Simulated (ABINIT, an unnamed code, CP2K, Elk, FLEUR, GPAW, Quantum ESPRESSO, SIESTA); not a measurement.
## Code comparison for Li₂Se (P1, 3 atoms in the cell)

Self-consistent single point, at a second geometry (lattice scaled by 0.98). First geometry:

```yaml
crystal:
  lattice:
    - [0.00000, 3.00000, 3.00000]
    - [3.00000, 0.00000, 3.00000]
    - [3.00000, 3.00000, 0.00000]
  atoms:
    - { symbol: Li, position: [0.25489, 0.25246, 0.24099] }
    - { symbol: Li, position: [0.74785, 0.73969, 0.75816] }
    - { symbol: Se, position: [0.99726, 0.00785, 0.00085] }
```

Shared settings, as the unnamed code writes them: kpoints.mp_grid.grid = 5 5 5; scf.occupations.method = fermi_dirac; scf.occupations.width = 0.02 eV. Potentials and cutoffs stand in the table.

```
code                                                                                                                                model  ΔF from the first geometry (meV/atom)  pressure (GPa)  largest force (eV/Å)  gap on the mesh (eV)           cutoff
----------------  -----------------------------------------------------------------------------------------------------------------------  -------------------------------------  --------------  --------------------  --------------------  ---------------
SIESTA            GGA PBE, numerical atomic orbitals DZP, PseudoDojo PBE standard norm-conserving potentials (rewritten from UPF to PSML)                                   12.6            3.12                 0.214                 3.339      grid 400 Ry
Elk                                        PBE, all-electron FP-LAPW, Elk's shipped species files, APW+lo basis with extra local orbitals                                   16.7               –                     –                 3.128       rgkmax 7.5
ABINIT                                                           PBE, norm-conserving pseudopotentials (PseudoDojo nc-sr-05 PBE standard)                                    8.6            2.52                 0.197                 3.144            86 Ry
FLEUR                                                                        PBE, all-electron FLAPW (FLEUR), scalar-relativistic valence                                    3.1               –                     –                 3.288  Kmax 3.8 1/bohr
CP2K                                                              PBE, GPW, DZVP-MOLOPT-SR-GTH basis, GTH-PBE potentials (GTH_POTENTIALS)                                   11.5            3.02                 0.201                 3.478      grid 400 Ry
GPAW                                                                                         PBE, GPAW PAW datasets PBE (gpaw-data 1.0.1)                                   11.3            3.00                 0.207                 3.135           550 eV
Quantum ESPRESSO                                                                         PBE, SSSP 1.1.2 precision (PBE) pseudopotentials                                    8.7            2.55                 0.197                 3.137            50 Ry
unnamed                                                                                                            PBE, default PAW files                                    8.5            2.50                 0.196                 3.144          default
```

Size of the force on each atom (eV/Å): Sizes of forces hide their directions.

| code | Li1 | Li2 | Se3 |
|---|---|---|---|
| SIESTA | 0.132 | 0.208 | 0.214 |
| ABINIT | 0.117 | 0.183 | 0.197 |
| CP2K | 0.130 | 0.199 | 0.201 |
| GPAW | 0.122 | 0.191 | 0.207 |
| Quantum ESPRESSO | 0.117 | 0.183 | 0.197 |
| unnamed code | 0.117 | 0.182 | 0.196 |

A dash marks a value that a program does not give, or that is left out as unsure.

Gaps are read on the mesh.

The spread over the programs that give each value: ΔF from the first geometry within 13.6 meV/atom; pressure within 0.62 GPa; largest force within 0.018 eV/Å; gap on the mesh within 0.350 eV.

SIESTA and CP2K use small atom-centred bases, whose incompleteness enters pressures, forces and empty levels differently from a plane-wave cutoff. Elk and FLEUR treat all electrons, but the usual bases taken here (sphere radii, linearisation, local orbitals, empty states) were not tested for convergence, so the values are no reference for the others. The unnamed code's pressure is given at a fixed set of plane waves, as the other plane-wave codes print theirs. In the gap, SIESTA (by 0.199), FLEUR (by 0.148) and CP2K (by 0.338) lie more than 0.12 eV from the median of the plane-wave programs.

The starting cell has typed, rounded lattice constants, without a prior relaxation at this level. Its atoms were displaced at random from the sites of space group no. 225. For this run, on top of that: lattice scaled by 0.98.

Keys are those of the unnamed code.
